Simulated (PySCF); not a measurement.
Gas-phase reaction: C₂F₆ ⇌ C₂F₄ + F₂

Energies from PySCF, thermal terms from the rigid-rotor harmonic-oscillator model, ideal gas at 1 bar. † marks an energy on the PBE0/def2-TZVP geometry and frequencies; other levels use their own. 6-31G* has spherical d functions here. All species are closed-shell singlets. B3LYP is the form with VWN-RPA correlation. The harmonic model lacks anharmonicity and excited electronic states, which grow with temperature; levels with a mode under 35 cm⁻¹ are left out. Internal rotation in C₂F₆ is treated as a harmonic vibration of one conformer, which makes the entropy rough.

ΔH° and ΔS° at 298 K: B3LYP/6-31G* 669 kJ, 167 J/K; BLYP/def2-TZVP† 590 kJ, 169 J/K; PBE/def2-SVP 660 kJ, 168 J/K; PBE0/def2-QZVP† 669 kJ, 169 J/K; PBE0/def2-TZVP 670 kJ, 169 J/K.

With the heat capacities included, give log10 K (1 bar) at 600, 1000, 1600, 1800, 2500 K from B3LYP/6-31G*, BLYP/def2-TZVP†, PBE/def2-SVP, PBE0/def2-QZVP†, PBE0/def2-TZVP.


```
T (K)  B3LYP/6-31G*  BLYP/def2-TZVP†  PBE/def2-SVP  PBE0/def2-QZVP†  PBE0/def2-TZVP
-----  ------------  ---------------  ------------  ---------------  --------------
600           -49.5            -42.5         -48.7            -49.4           -49.5
1000          -26.2            -22.1         -25.8            -26.2           -26.3
1600          -13.3            -10.7         -13.0            -13.2           -13.3
1800          -10.9             -8.6         -10.6            -10.8           -10.9
2500           -5.6             -3.9          -5.4             -5.5            -5.6
```
